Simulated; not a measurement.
System: C2H2 (charge 0, singlet). SMILES: [C]=C
Geometry from a B3LYP-D3(BJ)/def2-TZVP optimisation:
```
C
C 1 1.2909
H 1 1.0874 2 120.46
H 1 1.0874 3 119.08 2 -180.00
```
Charge 0, spin multiplicity 1.

CCSD(T) with the program in growing basis sets, 10 correlated electrons. Cores are frozen in the correlated levels unless marked. Open shells are spin-unrestricted. Spin-orbit coupling is left out. No relativistic terms. Costs are ratios of core time to the smallest set, on shared machines of one kind, and rough; they hold the program's checks for lower states.

| basis | functions | cost over smallest | E(corr) (Eh) | electronic atomisation energy (kcal/mol) |
|---|---|---|---|---|
| def2-TZVPPD | 108 | 1× | -0.3229 | 349.6 |
| def2-QZVPPD | 192 | 6× | -0.3383 | 354.6 |

Formally CCSD grows as o²v⁴ and (T) as o³v⁴; with o = 5 and v going from 101 to 185 both grow 11-fold in the last step, while integrals and the mean field grow more slowly. That step adds 15.5 mEh of correlation energy and 4.9 kcal/mol to the atomisation energy.
